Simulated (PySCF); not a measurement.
Gas-phase reaction: AlCl3 + Al2O + 4 H2 → 2 AlH3 + AlCl3.H2O

Energies from PySCF (xtb for GFN2), thermal terms from the rigid-rotor harmonic-oscillator model, ideal gas at 1 bar. † marks an energy on the PBE0/def2-TZVP geometry and frequencies; other levels use their own. MP2 and CCSD(T) freeze the core. All species are closed-shell singlets. Adducts (AlCl3.H2O) have no counterpoise correction, and HF, PBE, BLYP, B3LYP and PBE0 lack dispersion. AlH3, AlCl3.H2O: computed as isolated molecules; such fragments, hydroxides, amides, oligomers or adducts are transient or little studied in the gas. MP2 isn't extrapolated to the basis-set limit. CCSD(T) isn't extrapolated to the basis-set limit.

GFN2-xTB gives ΔH°(298 K) = -277 kJ.

Problem. What do MP2/def2-TZVPP†, ωB97M-V/def2-TZVP†, CCSD(T)/def2-TZVPP† give?

Solution. MP2/def2-TZVPP†: 48 kJ; ωB97M-V/def2-TZVP†: 49 kJ; CCSD(T)/def2-TZVPP†: 47 kJ. For scale, ΔH°(298 K) is -277 kJ at this level, 49 kJ at ωB97M-V/def2-TZVP†, and runs from -277 to 110 kJ over the 20 levels computed († marks an energy on the PBE0/def2-TZVP geometry).
